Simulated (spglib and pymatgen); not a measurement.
Simulated powder pattern, Cu Kα, λ = 1.54184 Å (kinematic, ideal powder, no thermal factors, no anomalous dispersion; the 14 strongest lines at most, above 1 %, up to 2θ = 90°):

```csv
2θ (°),I/Imax (%)
15.58,52
21.16,47
24.19,53
26.13,29
27.99,100
35.79,95
38.81,71
39.07,52
40.53,25
40.90,34
48.09,18
57.84,33
72.54,17
72.92,18
```

**Question.** Which structure gives this pattern?
A) TbMg, Pm-3m (No. 221), a = b = c = 3.7989 Å, α = β = γ = 90.00°
B) TbAl4, Imma (No. 74), a = 4.4128 Å, b = 6.2584 Å, c = 13.6404 Å, α = β = γ = 90.00°
C) TbS, Fm-3m (No. 225), a = b = c = 5.5369 Å, α = β = γ = 90.00°
D) Tb3Al, Pm-3m (No. 221), a = b = c = 4.7609 Å, α = β = γ = 90.00°

**Answer.** B, TbAl4, Imma (No. 74), a = 4.4128 Å, b = 6.2584 Å, c = 13.6404 Å, α = β = γ = 90.00°

Other candidates: TbMg, DFT-relaxed, Materials Project mp-1635; TbS, DFT-relaxed, Materials Project mp-1610; Tb3Al, DFT-relaxed, Materials Project mp-11226.

The structure is the DFT-relaxed one (GGA, GGA+U or r2SCAN) of Materials Project entry mp-1079618. Analysis: spglib and pymatgen, 0.01 Å.
